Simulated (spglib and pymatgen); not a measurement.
## W$_{2}$C: a form to analyse

This cell was written in a non-standard basis with a shifted origin.

```cif
data_C4W8
_chemical_formula_sum 'C4 W8'
_space_group_name_H-M_alt 'P 1'
_space_group_IT_number 1
_cell_length_a 8.04820
_cell_length_b 6.11103
_cell_length_c 7.07471
_cell_angle_alpha 90.000
_cell_angle_beta 118.798
_cell_angle_gamma 139.403
loop_
_space_group_symop_operation_xyz
  'x, y, z'
loop_
_atom_site_label
_atom_site_type_symbol
_atom_site_fract_x
_atom_site_fract_y
_atom_site_fract_z
_atom_site_occupancy
C1 C 0.09064 0.01537 0.90870 1
C2 C 0.59064 0.01537 0.40870 1
C3 C 0.09064 0.75887 0.40870 1
C4 C 0.59064 0.75887 0.90870 1
W1 W 0.50425 0.17431 0.15350 1
W2 W 0.51465 0.68471 0.16390 1
W3 W 0.17703 0.59993 0.66390 1
W4 W 0.16663 0.08953 0.65350 1
W5 W 0.01465 0.93755 0.16390 1
W6 W 0.66663 0.83669 0.65350 1
W7 W 0.67703 0.34709 0.66390 1
W8 W 0.00425 0.42715 0.15350 1
```

Task: What is the symmetry of this crystal? Give space group, standard cell and sites.

Result: Orthorhombic, point group mmm, Pearson symbol oP12; the primitive cell holds 12 atoms. Sites, in one of the equivalent choices of origin:

Space group Pbcn (No. 60); a = 4.7563 Å, b = 6.1110 Å, c = 5.2373 Å, α = 90.00°, β = 90.00°, γ = 90.00°

| atom | site | symmetry | x | y | z |
|---|---|---|---|---|---|
| W | 8d | 1 | 0.2448 | 0.1236 | 0.0812 |
| C | 4c | .2. | 0.0000 | 0.3783 | 0.2500 |

Coordinates from mp-2034 of the Materials Project (computed, not measured). Worked out with spglib and pymatgen to 0.01 Å.
